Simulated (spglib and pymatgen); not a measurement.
**Dy(AlC)₃ in P6₃/mmc**

Space group P6₃/mmc (No. 194); a = 3.416 Å, b = 3.416 Å, c = 17.257 Å, α = 90.00°, β = 90.00°, γ = 120.00°

```
atom  site  symmetry       x       y       z
----  ----  --------  ------  ------  ------
Dy      2a      -3m.  0.0000  0.0000  0.0000
Al      4f       3m.  0.3333  0.6667  0.1341
Al      2d      -6m2  0.6667  0.3333  0.2500
C       4f       3m.  0.6667  0.3333  0.0934
C       2c      -6m2  0.3333  0.6667  0.2500
```

Decompose the zone-centre vibrations into irreducible representations and say which are IR or Raman active.

Point group 6/mmm, 14 atoms in the primitive cell, 42 modes. Γ = 2A1g + 4B1g + 2E1g + 4E2g + 5A2u + 3B2u + 5E1u + 3E2u. Acoustic: A2u + E1u. IR active: 4A2u + 4E1u. Raman active: 2A1g + 2E1g + 4E2g. Silent: 4B1g + 3B2u + 3E2u. (Labels as in phonopy's character tables, standard setting.)

Structure: Materials Project mp-1104803, relaxed with DFT. Worked out with spglib and pymatgen to 0.01 Å.
